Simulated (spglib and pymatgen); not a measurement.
```
Nb2Tl5S4Br9
1.0
   -3.72517     5.19553     8.13420
    3.72517    -5.19553     8.13420
    3.72517     5.19553    -8.13420
Nb Tl S Br
2 5 4 9
Direct
  0.91050   0.91050   0.00000
  0.08950   0.08950   0.00000
  0.88330   0.66561   0.21769
  0.11670   0.33439   0.78231
  0.44792   0.66561   0.78231
  0.55208   0.33439   0.21769
  0.50000   0.00000   0.50000
  0.09714   0.23919   0.33633
  0.90286   0.76081   0.66367
  0.90286   0.23919   0.14205
  0.09714   0.76081   0.85795
  0.78754   0.03278   0.24524
  0.21246   0.96722   0.75476
  0.78754   0.54230   0.75476
  0.21246   0.45770   0.24524
  0.12709   0.86625   0.26084
  0.87291   0.13375   0.73916
  0.60541   0.86625   0.73916
  0.39459   0.13375   0.26084
  0.50000   0.50000   0.00000
```

Q: Give the reciprocal lattice vectors (with 2π) and the volume of the Brillouin zone.

A: rows in 1/Å:
```
0.0000  0.6047  0.3862
0.8433  0.0000  0.3862
0.8433  0.6047  0.0000
```

Zone volume 0.3939 Å⁻³.

Q: How many irreducible k-points remain of a Γ-centred 7×7×7 mesh, with time reversal?

A: 64 of 343.

Coordinates from mp-558099 of the Materials Project (computed, not measured). (spglib and pymatgen; tolerance 0.01 Å.)
